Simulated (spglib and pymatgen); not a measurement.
# LaIn: a form to analyse

Data:

```yaml
crystal:
  lattice:
    - [3.95408, 0.00000, 0.00000]
    - [0.00000, 3.95408, 0.00000]
    - [0.00000, 0.00000, 3.95408]
  atoms:
    - { symbol: La, position: [0.50000, 0.50000, 0.50000] }
    - { symbol: In, position: [0.00000, 0.00000, 0.00000] }
```

What is the symmetry of this crystal? Give space group, standard cell and sites.

Cubic, point group m-3m, Pearson symbol cP2, CsCl type structure; the primitive cell holds 2 atoms. Sites, in one of the equivalent choices of origin:

Space group Pm-3m (No. 221); a = b = c = 3.954 Å, α = β = γ = 90.00°

```json
[
 {"atom": "La", "site": "1b", "symmetry": "m-3m", "x": "0.5000", "y": "0.5000", "z": "0.5000"},
 {"atom": "In", "site": "1a", "symmetry": "m-3m", "x": "0.0000", "y": "0.0000", "z": "0.0000"}
]
```

Coordinates from mp-20582 of the Materials Project (computed, not measured). By spglib and pymatgen, symprec 0.01 Å.
